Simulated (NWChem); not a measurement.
# Atomisation of C₃H₅NOSi

```xyz
11

C     -3.0486     0.0550     0.0000
C     -1.7298     0.0251     0.0000
C     -0.4064    -0.0211     0.0000
N      0.5009    -1.1091     0.0000
Si     1.8276     0.0302     0.0000
O      0.4613     1.0871     0.0000
H     -3.6416     0.0719     0.9370
H     -3.6416     0.0719    -0.9370
H      0.2306    -2.0890     0.0000
H      2.6892     0.1178    -1.2266
H      2.6892     0.1178     1.2266
```
Charge 0, spin multiplicity 1.

The numbers come from NWChem runs, not from measurements. Structure: optimised with PBE/def2-SVP, held to Cs symmetry and with no frequency check, so it may be a saddle point. It is one conformer; others weren't searched.

Basis set: def2-SVP. The atomisation energy is electronic alone: no zero-point, thermal, spin-orbit or counterpoise terms. No value is extrapolated to the basis-set limit. Free atoms are single determinants with multiplicities C 3, N 4, Si 3, O 3, H 2.

The structure started from a generated list of species. No SCF solution was tested for a lower state. Open-shell Hartree-Fock references start from PBE0 orbitals.

**Question.** For the atomisation energy, HF gives 744.6 kcal/mol and BP86 gives 1118.7 kcal/mol. What do BLYP, PBE, PBE0 give?

**Answer.** BLYP: 1078.2 kcal/mol; PBE: 1116.5 kcal/mol; PBE0: 1084.2 kcal/mol.
